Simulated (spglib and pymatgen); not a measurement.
**Al: a form to analyse**

A powder of Al is hexagonal.

Simulated powder pattern, Fe Kα, λ = 1.93735 Å (kinematic, ideal powder, no thermal factors, no anomalous dispersion; the 18 strongest lines at most, above 1 %, up to 2θ = 90°):

```
2θ (°)  I/Imax (%)
------  ----------
46.61          8.2
48.34           44
49.90           36
53.28          100
60.87           23
70.67          4.9
82.48         10.0
86.52           24
```

Question: Index the lines and give the lattice centring and cell parameters.

Answer: Centring P, a = b = 2.827 Å, c = 9.186 Å, α = β = 90.00°, γ = 120.00°. Lines: 46.61° (1 0 -1 0), 48.34° (1 0 -1 1), 49.90° (0004), 53.28° (1 0 -1 2), 60.87° (1 0 -1 3), 70.67° (1 0 -1 4), 82.48° (1 0 -1 5), 86.52° (1 1 -2 0). The structure behind the pattern has space group P6₃/mmc (No. 194); the lines alone need not fix it.

Structure: Materials Project mp-1183144, relaxed with DFT. By spglib and pymatgen, symprec 0.01 Å.
